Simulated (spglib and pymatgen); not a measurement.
Mn$_{6}$Zn$_{2}$CN: tetragonal, a = 3.8800 Å, b = 3.8800 Å, c = 7.6036 Å, α = 90.00°, β = 90.00°, γ = 90.00°.

Task: Compute d for (3 1 -1) and (0 -1 3) and their interplanar angle.

Result: d(3 1 -1) = 1.211 Å, d(0 -1 3) = 2.122 Å, angle between normals 107.7°; both lie in the zone [2 -9 -3].

Task: Compute d for (1 2 -2) and (-2 0 3) and their interplanar angle.

Result: d(1 2 -2) = 1.579 Å, d(-2 0 3) = 1.541 Å, angle between normals 125.1°; both lie in the zone [614].

Task: Give the spacings of the planes (-2 3 0) and (201) and the angle between them.

Result: d(-2 3 0) = 1.076 Å, d(201) = 1.880 Å, angle between normals 122.5°; both lie in the zone [3 2 -6].

Structure: Materials Project mp-1221658, relaxed with DFT. By spglib and pymatgen, symprec 0.01 Å.
